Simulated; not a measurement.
What each level gives and costs: Ag₃AuS₂ (P1, 6 atoms in the cell)

```yaml
crystal:
  lattice:
    - [4.69549, 0.00000, 0.00000]
    - [0.75882, 4.76925, 0.00000]
    - [0.50555, 0.06981, 5.77100]
  atoms:
    - { symbol: Ag, position: [0.81635, 0.54451, 0.04354] }
    - { symbol: Ag, position: [0.43759, 0.98514, 0.26846] }
    - { symbol: Ag, position: [0.01172, 0.28395, 0.60253] }
    - { symbol: S, position: [0.01526, 0.01117, 0.02358] }
    - { symbol: S, position: [0.54193, 0.44119, 0.44626] }
    - { symbol: Au, position: [0.30215, 0.73404, 0.74064] }
```

Program: an electronic-structure code, default PAW files made with PBE; each row names its functional.

Base settings: basis.ecutwfc = 420 eV; kpoints.mp_grid.grid = 3 3 2; hamiltonian.xc = hse06; hamiltonian.pseudopotentials = {kind: paw} (the program's default PAW files); scf.occupations.method = gaussian; scf.occupations.width = 0.01 eV.

Differences are taken from HSE06, a reference of convenience: it is no measurement, and no ranking of the functionals follows.

Core times come from one kind of shared machine and are given to one figure; runs under 30 s give none.

The starting cell comes from a database of computed structures (which also holds hypothetical and non-ambient phases and stackings), without a prior relaxation at this level. Its lattice was rescaled by a random factor within 2.5 % of one. Spin-orbit coupling is off. The program's pressure includes its estimate of the finite-basis (Pulay) stress. Another mesh or the band path of this cell gives a smaller gap, so this value is not converged in the mesh.

```
level   gap on the mesh less reference (eV)  pressure less reference (GPa)  largest difference in the force on any atom (eV/Å)  core time / reference (rough)
------  -----------------------------------  -----------------------------  --------------------------------------------------  -----------------------------
PBEsol                               -0.940                          -3.88                                               0.286                              –
PBE0                                  0.678                          -0.05                                               0.007                              1
HSE06                                 0.000                           0.00                                               0.000                              1
```

Keys are those of the program.
